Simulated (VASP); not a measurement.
# VSe2: structure and properties in VASP, part 9 of 14

Aim: relax VSe2, then compute properties on the relaxed cell. The start is a computed cell from the Materials Project.

VASP 6.6.1, plane waves and PAW; the level of theory is named at each step.

Still holding for the runs below: The magnetic order comes from the search above, where another run lay slightly lower; longer or canted patterns were not tried. The cell is doubled for it, so bands and modes from the zone boundary of the chemical cell fold onto Γ and the labels are those of the larger cell.

So far, largest spin moment in the PAW sphere (μB): step 2 (magnetic order: ferromagnetic) 1.42; step 3 (magnetic order: antiferromagnetic, q = (0, 0, 1/2)) 1.42; step 4 (magnetic order: antiferromagnetic, q = (1/2, 1/2, 1/2)) 1.42; step 5 (magnetic order: antiferromagnetic, q = (1/2, 1/2, 0)) 1.43; step 7 (full relaxation (PBEsol + U)) 1.46.

### Step 11. Total and projected DOS (PBEsol + U)

Level of this step: PBEsol, DFT+U (V d 5 eV), spin-polarised from an antiferromagnetic start; plane waves and PAW (V_sv, Se) (VASP).

Here the states are counted by energy and projected on the atoms. The mesh is finer than in the run before.

Contents of INCAR:

```
SYSTEM = VSe2
PREC = Accurate
ENCUT = 400
EDIFF = 1E-06
NELM = 100
ISMEAR = -5
SIGMA = 0.05
LREAL = .FALSE.
ALGO = Normal
GGA = PS
NBANDS = 44
ISPIN = 2
MAGMOM = 1.456 -1.456 0.068 -0.068 -0.068 0.068
LDAU = .TRUE.
LDAUTYPE = 2
LDAUL = 2 -1
LDAUU = 5 0
LDAUJ = 0 0
LDAUPRINT = 1
LASPH = .TRUE.
LMAXMIX = 4
LORBIT = 11
LWAVE = .FALSE.
LCHARG = .FALSE.
KPAR = 8
NEDOS = 2001
```

Contents of POSCAR:

```
VSe2
1.0
    6.9527219935     -0.0716169525      0.0353403117
    1.7071694482      2.9569042215      0.0000000000
    3.5080823158     -0.0541227883      6.1908409255
V Se
2 4
Direct
    0.0000000000      0.0000000000      0.0000000000
    0.5000000000      0.0000000000      0.0000000000
    0.7951114579      0.3302464100      0.7492842642
    0.2951114579      0.3302464100      0.7492842642
    0.7048885421      0.6697535900      0.2507157358
    0.2048885421      0.6697535900      0.2507157358
```

Contents of KPOINTS:

```
Automatic mesh
0
Gamma
13 13 13
0 0 0
```

Potentials, in the order of the species: V_sv and Se (PBE family, release 64).

Run with:

```console
$ mpirun -np 8 vasp_std
```

The program printed:

```text
[... set-up lines as in an earlier step ...]
 entering main loop
       N       E                     dE             d eps       ncg     rms          rms(c)
DAV:   1     0.421563937966E+03    0.42156E+03   -0.21086E+04115968   0.890E+02
DAV:   2    -0.785576214806E+01   -0.42942E+03   -0.40430E+03113508   0.283E+02
DAV:   3    -0.365271407008E+02   -0.28671E+02   -0.28137E+02126848   0.733E+01
DAV:   4    -0.369758741965E+02   -0.44873E+00   -0.44800E+00122904   0.921E+00
DAV:   5    -0.369788862401E+02   -0.30120E-02   -0.30127E-02123040   0.882E-01    0.282E+01
DAV:   6    -0.410167048492E+02   -0.40378E+01   -0.38702E+01113144   0.495E+01    0.389E+01
DAV:   7    -0.303807051921E+02    0.10636E+02   -0.60294E+01117904   0.545E+01    0.122E+01
DAV:   8    -0.293112636842E+02    0.10694E+01   -0.54943E+00113100   0.101E+01    0.513E+00
DAV:   9    -0.296982649266E+02   -0.38700E+00   -0.25108E+00120848   0.468E+00    0.327E+00
DAV:  10    -0.299002201049E+02   -0.20196E+00   -0.31886E-01114612   0.287E+00    0.201E+00
DAV:  11    -0.300135265707E+02   -0.11331E+00   -0.81194E-02116352   0.179E+00    0.906E-01
DAV:  12    -0.300490184094E+02   -0.35492E-01   -0.27877E-02126440   0.877E-01    0.583E-01
DAV:  13    -0.300647698422E+02   -0.15751E-01   -0.14442E-02122660   0.610E-01    0.389E-01
DAV:  14    -0.300738076797E+02   -0.90378E-02   -0.16772E-02128812   0.706E-01    0.243E-01
DAV:  15    -0.300757675884E+02   -0.19599E-02   -0.25017E-03112636   0.289E-01    0.131E-01
DAV:  16    -0.300772291613E+02   -0.14616E-02   -0.23151E-03124772   0.272E-01    0.136E-01
DAV:  17    -0.300782300872E+02   -0.10009E-02   -0.10223E-03116200   0.193E-01    0.113E-01
DAV:  18    -0.300788660999E+02   -0.63601E-03   -0.78049E-04122852   0.139E-01    0.101E-01
DAV:  19    -0.300801766338E+02   -0.13105E-02   -0.42801E-03123912   0.345E-01    0.777E-02
DAV:  20    -0.300814719789E+02   -0.12953E-02   -0.12544E-02120140   0.584E-01    0.696E-02
DAV:  21    -0.300819759120E+02   -0.50393E-03   -0.18493E-03126244   0.198E-01    0.381E-02
DAV:  22    -0.300820964548E+02   -0.12054E-03   -0.38683E-04121852   0.998E-02    0.267E-02
DAV:  23    -0.300821328481E+02   -0.36393E-04   -0.13977E-04129156   0.578E-02    0.204E-02
DAV:  24    -0.300821566369E+02   -0.23789E-04   -0.18295E-04133368   0.788E-02    0.151E-02
DAV:  25    -0.300821675379E+02   -0.10901E-04   -0.35226E-05116720   0.301E-02    0.837E-03
DAV:  26    -0.300821688340E+02   -0.12961E-05   -0.17444E-05121816   0.244E-02    0.498E-03
DAV:  27    -0.300821653864E+02    0.34476E-05   -0.40128E-05129912   0.380E-02    0.384E-03
DAV:  28    -0.300821665306E+02   -0.11441E-05   -0.28131E-06102988   0.108E-02    0.156E-03
DAV:  29    -0.300821666710E+02   -0.14040E-06   -0.23110E-06 58540   0.822E-03
   1 F= -.30082167E+02 E0= -.30082167E+02  d E =0.000000E+00  mag=    -0.0000
 -----------------------------------------------------------------------------
|                                                                             |
|           W    W    AA    RRRRR   N    N  II  N    N   GGGG   !!!           |
|           W    W   A  A   R    R  NN   N  II  NN   N  G    G  !!!           |
|           W    W  A    A  R    R  N N  N  II  N N  N  G       !!!           |
|           W WW W  AAAAAA  RRRRR   N  N N  II  N  N N  G  GGG   !            |
|           WW  WW  A    A  R   R   N   NN  II  N   NN  G    G                |
|           W    W  A    A  R    R  N    N  II  N    N   GGGG   !!!           |
|                                                                             |
|     Tetrahedron method does not include variations of the Fermi             |
|     occupations, so forces and stress will be inaccurate. We suggest        |
|     using a different smearing scheme ISMEAR = 1 or 2 for metals in         |
|     relaxations.                                                            |
|                                                                             |
 -----------------------------------------------------------------------------
```

Elapsed: 10 min, on 8 MPI ranks of Intel Xeon 6975P-C (Granite Rapids), shared host; peak memory 21 GiB; 80 min of CPU time.

Parts of OUTCAR (step 11):

```text
   k-points           NKPTS =    595   k-points in BZ     NKDIM =    595   number of bands    NBANDS=     44

   NELECT =      50.0000    total number of electrons

atom =   1  type =  1  l = 2

 onsite density matrix

spin component  1

  0.3616 -0.0708  0.1935 -0.0043 -0.0777
 -0.0708  0.3694 -0.0651 -0.0355 -0.0861
  0.1935 -0.0651  0.7430  0.1127 -0.1117
 -0.0043 -0.0355  0.1127  0.4105 -0.0708
 -0.0777 -0.0861 -0.1117 -0.0708  0.2718

spin component  2

  0.1284 -0.0003 -0.0121 -0.0958 -0.0013
 -0.0003  0.2183 -0.0020  0.0171 -0.0962
 -0.0121 -0.0020  0.0455  0.0034  0.0070
 -0.0958  0.0171  0.0034  0.1985 -0.0003
 -0.0013 -0.0962  0.0070 -0.0003  0.1270

 occupancies and eigenvectors

  o =  0.0405  v =  0.0000  0.0000  0.0000  0.0000  0.0000 -0.3308  0.1113 -0.8969 -0.1929  0.1910      0.0000  0.0000  0.0000  0.0000  0.0000  0.0000  0.0000  0.0000  0.0000  0.0000
  o =  0.0631  v =  0.0000  0.0000  0.0000  0.0000  0.0000  0.6131 -0.2767 -0.4389  0.4793 -0.3540      0.0000  0.0000  0.0000  0.0000  0.0000  0.0000  0.0000  0.0000  0.0000  0.0000
  o =  0.0682  v =  0.0000  0.0000  0.0000  0.0000  0.0000  0.4283  0.4469 -0.0000  0.2580  0.7418      0.0000  0.0000  0.0000  0.0000  0.0000  0.0000  0.0000  0.0000  0.0000  0.0000
  o =  0.1471  v =  0.4232  0.4612 -0.0000  0.2663  0.7330  0.0000  0.0000  0.0000  0.0000  0.0000      0.0000  0.0000  0.0000  0.0000  0.0000  0.0000  0.0000  0.0000  0.0000  0.0000
  o =  0.2597  v =  0.0000  0.0000  0.0000  0.0000  0.0000  0.5145  0.4013 -0.0537 -0.6951 -0.2971      0.0000  0.0000  0.0000  0.0000  0.0000  0.0000  0.0000  0.0000  0.0000  0.0000
  o =  0.2862  v =  0.0000  0.0000  0.0000  0.0000  0.0000 -0.2580  0.7418 -0.0000  0.4283 -0.4469      0.0000  0.0000  0.0000  0.0000  0.0000  0.0000  0.0000  0.0000  0.0000  0.0000
  o =  0.2892  v =  0.7342 -0.1114 -0.4813  0.1930 -0.4239  0.0000  0.0000  0.0000  0.0000  0.0000      0.0000  0.0000  0.0000  0.0000  0.0000  0.0000  0.0000  0.0000  0.0000  0.0000
  o =  0.3985  v =  0.2824  0.4673  0.1416 -0.8094 -0.1631  0.0000  0.0000  0.0000  0.0000  0.0000      0.0000  0.0000  0.0000  0.0000  0.0000  0.0000  0.0000  0.0000  0.0000  0.0000
  o =  0.4288  v =  0.2663 -0.7330 -0.0000 -0.4232  0.4612  0.0000  0.0000  0.0000  0.0000  0.0000      0.0000  0.0000  0.0000  0.0000  0.0000  0.0000  0.0000  0.0000  0.0000  0.0000
  o =  0.8927  v = -0.3623  0.1385 -0.8650 -0.2399  0.2092  0.0000  0.0000  0.0000  0.0000  0.0000      0.0000  0.0000  0.0000  0.0000  0.0000  0.0000  0.0000  0.0000  0.0000  0.0000

atom =   2  type =  1  l = 2

 onsite density matrix

spin component  1

spin component  2

 occupancies and eigenvectors

  o =  0.0405  v = -0.3308  0.1113 -0.8969 -0.1929  0.1910  0.0000  0.0000  0.0000  0.0000  0.0000      0.0000  0.0000  0.0000  0.0000  0.0000  0.0000  0.0000  0.0000  0.0000  0.0000
  o =  0.0631  v =  0.6131 -0.2767 -0.4389  0.4793 -0.3540  0.0000  0.0000  0.0000  0.0000  0.0000      0.0000  0.0000  0.0000  0.0000  0.0000  0.0000  0.0000  0.0000  0.0000  0.0000
  o =  0.0682  v =  0.4283  0.4469 -0.0000  0.2580  0.7418  0.0000  0.0000  0.0000  0.0000  0.0000      0.0000  0.0000  0.0000  0.0000  0.0000  0.0000  0.0000  0.0000  0.0000  0.0000
  o =  0.1471  v =  0.0000  0.0000  0.0000  0.0000  0.0000  0.4232  0.4612 -0.0000  0.2663  0.7330      0.0000  0.0000  0.0000  0.0000  0.0000  0.0000  0.0000  0.0000  0.0000  0.0000
  o =  0.2597  v =  0.5145  0.4013 -0.0537 -0.6951 -0.2971  0.0000  0.0000  0.0000  0.0000  0.0000      0.0000  0.0000  0.0000  0.0000  0.0000  0.0000  0.0000  0.0000  0.0000  0.0000
  o =  0.2862  v = -0.2580  0.7418 -0.0000  0.4283 -0.4469  0.0000  0.0000  0.0000  0.0000  0.0000      0.0000  0.0000  0.0000  0.0000  0.0000  0.0000  0.0000  0.0000  0.0000  0.0000
  o =  0.2892  v =  0.0000  0.0000  0.0000  0.0000  0.0000  0.7342 -0.1114 -0.4813  0.1930 -0.4239      0.0000  0.0000  0.0000  0.0000  0.0000  0.0000  0.0000  0.0000  0.0000  0.0000
  o =  0.3985  v =  0.0000  0.0000  0.0000  0.0000  0.0000  0.2824  0.4673  0.1416 -0.8094 -0.1631      0.0000  0.0000  0.0000  0.0000  0.0000  0.0000  0.0000  0.0000  0.0000  0.0000
  o =  0.4288  v =  0.0000  0.0000  0.0000  0.0000  0.0000  0.2663 -0.7330 -0.0000 -0.4232  0.4612      0.0000  0.0000  0.0000  0.0000  0.0000  0.0000  0.0000  0.0000  0.0000  0.0000
  o =  0.8927  v =  0.0000  0.0000  0.0000  0.0000  0.0000 -0.3623  0.1385 -0.8650 -0.2399  0.2092      0.0000  0.0000  0.0000  0.0000  0.0000  0.0000  0.0000  0.0000  0.0000  0.0000

 E-fermi :   4.6480

 spin component 1
 k-point     1 :       0.0000    0.0000    0.0000
  band No.  band energies     occupation
    ...
     20       2.9541      1.00000
     21       3.1909      1.00000
     22       3.8397      1.00000
     23       3.9725      1.00000
     24       4.5552      1.00000
     25       5.2061      0.00000
     26       5.2559      0.00000
     27       5.4406      0.00000
     28       5.9478      0.00000
     29       6.3121      0.00000
    ...

 k-point     2 :       0.0769    0.0000   -0.0000
  band No.  band energies     occupation
    ...
     20       2.8898      1.00000
     21       3.1336      1.00000
     22       3.8304      1.00000
     23       3.9920      1.00000
     24       4.5347      1.00000
     25       5.0772     -0.05130
     26       5.1234      0.00000
     27       5.5290      0.00000
     28       5.9733      0.00000
     29       6.3490      0.00000
    ...

  Total        0.0107097      0.0260967      0.0922519      0.0133255     -0.0018815      0.0037558
  in kB        0.1344089      0.3275184      1.1577778      0.1672377     -0.0236133      0.0471362
  external PRESSURE =       0.5399017 kB  Pullay stress =       0.0000000 kB

 POSITION                                       TOTAL-FORCE (eV/Angst)
 -----------------------------------------------------------------------------------
      0.00000      0.00000      0.00000        -0.000000     -0.000000     -0.000000
      3.47636     -0.03581      0.01767         0.000000     -0.000000     -0.000000
      8.72053      0.87901      4.66680         0.007362     -0.004250     -0.009347
      5.24417      0.91482      4.64913         0.007362     -0.004250     -0.009347
      6.92381      1.91635      1.57705        -0.007362      0.004250      0.009347
      3.44745      1.95215      1.55938        -0.007362      0.004250      0.009347
 -----------------------------------------------------------------------------------
    total drift:                                0.000000      0.000000      0.000000

  FREE ENERGIE OF THE ION-ELECTRON SYSTEM (eV)
  ---------------------------------------------------
  free  energy   TOTEN  =       -30.0821666710 eV

  energy  without entropy=      -30.0821666710  energy(sigma->0) =      -30.08216667

 magnetization (x)
# of ion       s       p       d       tot
------------------------------------------
    1        0.013   0.012   1.433   1.459
    2       -0.013  -0.012  -1.433  -1.459
    3        0.002   0.069  -0.002   0.068
    4       -0.002  -0.069   0.002  -0.068
    5       -0.002  -0.069   0.002  -0.068
    6        0.002   0.069  -0.002   0.068
--------------------------------------------------
tot          0.000   0.000  -0.000  -0.000

[... 6 parts as in an earlier step ...]

[... 10 further parts left out ...]
```

With tetrahedra the forces and stress of a metal are not exact derivatives of the energy.

This step gave:

```yaml
scf_cycles: 29
irreducible_k_points: 595
fermi_energy: 4.648 eV
pressure: 0.05399 GPa
dos_at_the_fermi_level: 0.9191 states/eV/cell
```

The density of states has structure finer than the step of the table below, so its rows give means over 0.5 eV, whole bins alone (the curve runs from -12 to 1.92 eV). Peaks (eV: height): total -4.41: 7.29, -2.63: 9.19, 0.49: 7.66, 1.67: 7.16; V d -2.63: 3.44, 0.49: 5.84, 0.91: 2.96, 1.67: 4.60; Se p -4.41: 2.49, -3.73: 1.35, -2.63: 2.86, -1.87: 2.96; V p -4.41: 0.185, -3.14: 0.11, -2.21: 0.126, -1.54: 0.191; V s -4.83: 0.255, -2.38: 0.086, 0.49: 0.0652, 1.59: 0.0402.

States under -12.0 eV and over 1.9 eV are left out; both spin channels agree and are summed. The density of states by energy, zero at the Fermi level; means over each step; values in states/eV/cell:

| energy (eV) | total | V d | Se p | V p | V s | Se s | Se d |
| --- | --- | --- | --- | --- | --- | --- | --- |
| -6.5 | 0 | 0 | 0 | 0 | 0 | 0 | 0 |
| -6.0 | 0.00726 | 0.00112 | 0.00203 | 2.0e-6 | 4.7e-4 | 9.0e-5 | 2.0e-5 |
| -5.5 | 1.13 | 0.131 | 0.349 | 0.00359 | 0.0786 | 0.0125 | 0.00411 |
| -5.0 | 3.33 | 0.386 | 1.06 | 0.0273 | 0.204 | 0.0501 | 0.0146 |
| -4.5 | 6.12 | 0.653 | 2.07 | 0.147 | 0.175 | 0.110 | 0.0247 |
| -4.0 | 4.48 | 0.796 | 1.43 | 0.0978 | 0.114 | 0.103 | 0.0256 |
| -3.5 | 3.60 | 0.887 | 1.11 | 0.0657 | 0.0652 | 0.0615 | 0.0252 |
| -3.0 | 5.76 | 1.45 | 1.98 | 0.0963 | 0.0513 | 0.0597 | 0.0376 |
| -2.5 | 7.70 | 2.27 | 2.65 | 0.110 | 0.0708 | 0.0783 | 0.0540 |
| -2.0 | 7.45 | 1.97 | 2.78 | 0.124 | 0.0512 | 0.0786 | 0.0478 |
| -1.5 | 6.03 | 1.14 | 2.51 | 0.167 | 0.0297 | 0.0762 | 0.0337 |
| -1.0 | 3.55 | 0.699 | 1.52 | 0.0982 | 0.0117 | 0.0335 | 0.0207 |
| -0.5 | 2.27 | 0.675 | 0.864 | 0.0443 | 0.00778 | 0.0201 | 0.0152 |
| 0.0 | 1.16 | 0.400 | 0.422 | 0.0184 | 0.00390 | 0.00687 | 0.00862 |
| 0.5 | 4.65 | 3.16 | 0.620 | 0.0301 | 0.0288 | 0.0170 | 0.0328 |
| 1.0 | 2.78 | 1.79 | 0.451 | 0.0202 | 0.00616 | 0.0105 | 0.0224 |
| 1.5 | 3.63 | 2.32 | 0.442 | 0.00987 | 0.0192 | 0.0447 | 0.0605 |

The finer mesh and the other smearing move the Fermi level by +0.04 eV from the 9×9×9 run, a small shift, which tests the Fermi level alone. Of the states within 0.3 eV of the Fermi level, the largest shares in the PAW spheres are Se p 37 % and V d 34 %. The rest lies in smaller channels or between the spheres.

(Continued in part 10 of 14.)

[Lines on the potential files, build, host, timing and source positions are cut from VASP's logs without a mark.]

[Logs are printed without paths, hosts, clocks, repeated set-up lines and the standing remarks that a program may print on its own settings, such as how far it seeks lower states.]

[Hosts, paths, dates, database ids (printed as entryN), source tags and the programs' standing remarks are cut or masked in the printed files.]

[A measured line is paired with the nearest computed mode of its activity, which favours agreement.]

[In band tables of VASP the shares of atoms and orbitals are scaled to a sum of 1 inside the atoms' spheres.]
